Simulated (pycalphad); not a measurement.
# Effect of Zn content in Al-Zn-Sn

Computed with pycalphad from the COST 507 light-alloy database (1999), at 1 atm. The data set is of 1999 and partly superseded. Amounts are mole fractions of atoms.

```json
[
 {"alloy": "Al-2.52Zn-0.77Sn (at.%)", "liquidus (K)": "919", "first solid": "fcc", "solidus (K)": "486", "phases at 540 K": "fcc 0.99, liquid 0.01"},
 {"alloy": "Al-10.07Zn-0.77Sn (at.%)", "liquidus (K)": "892", "first solid": "fcc", "solidus (K)": "471", "phases at 540 K": "fcc 0.99, liquid 0.01"},
 {"alloy": "Al-20.14Zn-0.77Sn (at.%)", "liquidus (K)": "861", "first solid": "fcc", "solidus (K)": "471", "phases at 540 K": "fcc 0.90, hcp (Zn) 0.09, liquid 0.01"}
]
```
